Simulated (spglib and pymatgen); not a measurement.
DyCdAu in P-62m

```cif
data_Au3Cd3Dy3
_chemical_formula_sum 'Dy3 Cd3 Au3'
_space_group_name_H-M_alt 'P-62m'
_space_group_IT_number 189
_space_group_name_Hall 'P -6 -2'
_cell_length_a 7.66680
_cell_length_b 7.66680
_cell_length_c 3.97267
_cell_angle_alpha 90.000
_cell_angle_beta 90.000
_cell_angle_gamma 120.000
loop_
_atom_site_label
_atom_site_type_symbol
_atom_site_symmetry_multiplicity
_atom_site_Wyckoff_symbol
_atom_site_fract_x
_atom_site_fract_y
_atom_site_fract_z
_atom_site_occupancy
Dy1 Dy 3 f 0.00000 0.59381 0.00000 1
Cd1 Cd 3 g 0.74194 0.74194 0.50000 1
Au1 Au 2 d 0.33333 0.66667 0.50000 1
Au2 Au 1 a 0.00000 0.00000 0.00000 1
```

How many optical modes are there at Γ, of which symmetry, and which show in IR and Raman spectra?

Point group -6m2, 9 atoms in the primitive cell, 27 modes. Γ = 2A1' + 2A2' + 7E' + A1'' + 4A2'' + 2E''. Acoustic: E' + A2''. IR active: 6E' + 3A2''. Raman active: 2A1' + 6E' + 2E''. Silent: 2A2' + A1''. (Labels as in phonopy's character tables, standard setting.)

Can this crystal be polar, piezoelectric or chiral, and how many independent tensor components has it?


* **Point group**: -6m2
* **Centre of inversion**: no
* **Chiral (Sohncke) group**: no
* **Spontaneous polarisation**: forbidden
* **Dielectric tensor**: 2 independent; non-zero ε11, ε22, ε33
* **Piezoelectric tensor**: 1 independent; non-zero d11, d12, d26
* **Elastic tensor**: 5 independent; non-zero C11, C12, C13, C22, C23, C33, C44, C55, C66

(Cartesian frame: a along x, b in the xy plane; Voigt indices.)

The structure is the DFT-relaxed one (GGA, GGA+U or r2SCAN) of Materials Project entry mp-1206542. Analysis: spglib and pymatgen, 0.01 Å.
